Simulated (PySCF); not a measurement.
Gas-phase reaction: 2 AlCl2F → AlCl3 + AlCl + F2

Computed with PySCF and rigid-rotor harmonic-oscillator thermochemistry at 1 bar. 'Table' is the NASA 1993 thermochemical table (part measured, part estimated). After a fit of one offset per element over all species, the range-separated, M06-2X, PBE0/def2-QZVP and CCSD(T)/def2-TZVPP enthalpies, where run, lie to one side of the table for AlCl (-22 kJ/mol): a fault of the table's entry, another state or a shared error of the levels is possible; this was not checked at source. † marks an energy on the PBE0/def2-TZVP geometry and frequencies; other levels use their own. 6-31G* has spherical d functions here. All species are closed-shell singlets. B3LYP is the form with VWN-RPA correlation. The table's entry may be an old estimate for AlCl2F, AlCl3, AlCl (not checked at source).

B3LYP/6-31G* gives ΔH°(298 K) = 893.5 kJ.

### Question
What does B3LYP/def2-TZVP† give, and where does the table lie?

### Answer
B3LYP/def2-TZVP†: 918.7 kJ. Table: 945.5 kJ.
